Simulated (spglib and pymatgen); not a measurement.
# CdH4NCl3 structure problem

This cell was written in a non-standard basis with a shifted origin.

```yaml
crystal:
  lattice:
    - [14.03153, 9.38840, -3.79748]
    - [4.96927, 13.29329, -5.49332]
    - [7.95423, -1.15030, 4.41179]
  atoms:
    - { symbol: Cd, position: [0.33222, 0.79290, 0.10533] }
    - { symbol: Cd, position: [0.71782, 0.29290, 0.38933] }
    - { symbol: Cd, position: [0.71782, 0.79290, 0.21973] }
    - { symbol: Cd, position: [0.33222, 0.29290, 0.27493] }
    - { symbol: Cl, position: [0.55702, 0.79290, 0.48603] }
    - { symbol: Cl, position: [0.77342, 0.79290, 0.66873] }
    - { symbol: Cl, position: [0.49302, 0.79290, 0.05003] }
    - { symbol: Cl, position: [0.27662, 0.29290, 0.82593] }
    - { symbol: Cl, position: [0.77342, 0.29290, 0.82913] }
    - { symbol: Cl, position: [0.27662, 0.79290, 0.66553] }
    - { symbol: Cl, position: [0.87522, 0.29290, 0.37263] }
    - { symbol: Cl, position: [0.55702, 0.29290, 0.44463] }
    - { symbol: Cl, position: [0.87522, 0.79290, 0.92163] }
    - { symbol: Cl, position: [0.17482, 0.79290, 0.12203] }
    - { symbol: Cl, position: [0.49302, 0.29290, 0.00863] }
    - { symbol: Cl, position: [0.17482, 0.29290, 0.57303] }
    - { symbol: H, position: [0.05642, 0.79290, 0.75493] }
    - { symbol: H, position: [0.76502, 0.49670, 0.12243] }
    - { symbol: H, position: [0.87742, 0.49670, 0.51003] }
    - { symbol: H, position: [0.99362, 0.29290, 0.73973] }
    - { symbol: H, position: [0.88632, 0.29290, 0.90583] }
    - { symbol: H, position: [0.99362, 0.79290, 0.31773] }
    - { symbol: H, position: [0.28502, 0.58910, 0.37223] }
    - { symbol: H, position: [0.87742, 0.99670, 0.77983] }
    - { symbol: H, position: [0.16372, 0.29290, 0.12843] }
    - { symbol: H, position: [0.88632, 0.79290, 0.36623] }
    - { symbol: H, position: [0.16372, 0.79290, 0.58883] }
    - { symbol: H, position: [0.17262, 0.08910, 0.71483] }
    - { symbol: H, position: [0.76502, 0.99670, 0.39223] }
    - { symbol: H, position: [0.05642, 0.29290, 0.17693] }
    - { symbol: H, position: [0.28502, 0.08910, 0.10243] }
    - { symbol: H, position: [0.17262, 0.58910, 0.98463] }
    - { symbol: N, position: [0.09682, 0.79290, 0.62343] }
    - { symbol: N, position: [0.95322, 0.29290, 0.87123] }
    - { symbol: N, position: [0.09682, 0.29290, 0.22763] }
    - { symbol: N, position: [0.95322, 0.79290, 0.26703] }
```

Question: Determine the space group and list the independent atoms.

Answer: Orthorhombic, point group mmm, Pearson symbol oP36; the primitive cell holds 36 atoms. Sites, in one of the equivalent choices of origin:

Space group Pnma (No. 62); a = 9.168 Å, b = 4.024 Å, c = 14.676 Å, α = 90.00°, β = 90.00°, γ = 90.00°

| atom | site | symmetry | x | y | z |
|---|---|---|---|---|---|
| Cd | 4c | .m. | 0.1652 | 0.2500 | 0.0572 |
| H | 8d | 1 | 0.1151 | 0.5462 | 0.3062 |
| H | 4c | .m. | 0.0390 | 0.2500 | 0.7186 |
| H | 4c | .m. | 0.0198 | 0.7500 | 0.3887 |
| N | 4c | .m. | 0.0521 | 0.7500 | 0.3218 |
| Cl | 4c | .m. | 0.2707 | 0.2500 | 0.2180 |
| Cl | 4c | .m. | 0.1698 | 0.2500 | 0.4984 |
| Cl | 4c | .m. | 0.0245 | 0.2500 | 0.8998 |

Structure: Materials Project mp-24356, relaxed with DFT. Analysis: spglib and pymatgen, 0.01 Å.
